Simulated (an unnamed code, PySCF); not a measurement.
Process, species as SMILES: CCCS → [CH2]CC + [SH] (HS) (the C-S bond at the site shown breaks; other sites are not compared here)
Structures are relaxed separately at B3LYP-D3(BJ)/def2-TZVP in the unnamed code, one conformer each, not searched for the lowest.
Geometry of the first species:
SMILES: CCCS
```xyz
12

C     -2.4057     0.1959    -0.1095
C     -0.9818     0.3628     0.4177
C      0.0462    -0.3022    -0.4884
S      1.7678    -0.2020     0.1171
H     -2.6783    -0.8597    -0.1806
H     -3.1274     0.6822     0.5488
H     -2.5142     0.6342    -1.1043
H     -0.7434     1.4264     0.5089
H     -0.8972    -0.0589     1.4217
H     -0.0003     0.1052    -1.4992
H     -0.1489    -1.3738    -0.5657
H      1.8724     1.1370     0.0777
```

Quantity: bond dissociation energy (enthalpy at 298 K, with B3LYP-D3(BJ) rigid-rotor harmonic-oscillator terms from PySCF), in kJ/mol. Cores are frozen in the correlated levels unless marked. Open shells are spin-unrestricted. No spin-orbit coupling. Non-relativistic. Basis-set limits of correlation are two-point, X^-3; Hartree-Fock from the larger set. [CCSD(T)-MP2]/basis is that difference in the basis named.

```json
[
 {"level": "B3LYP/def2-TZVPD", "program": "unnamed code", "bond dissociation energy (kJ/mol)": "283.0"}
]
```

**Question.** Estimate the value at RI-MP2/CBS(cc-pV(T+d)Z,cc-pV(Q+d)Z)+[CCSD(T)-MP2]/cc-pV(T+d)Z as computed with the unnamed code.

**Answer.** 318.9 kJ/mol
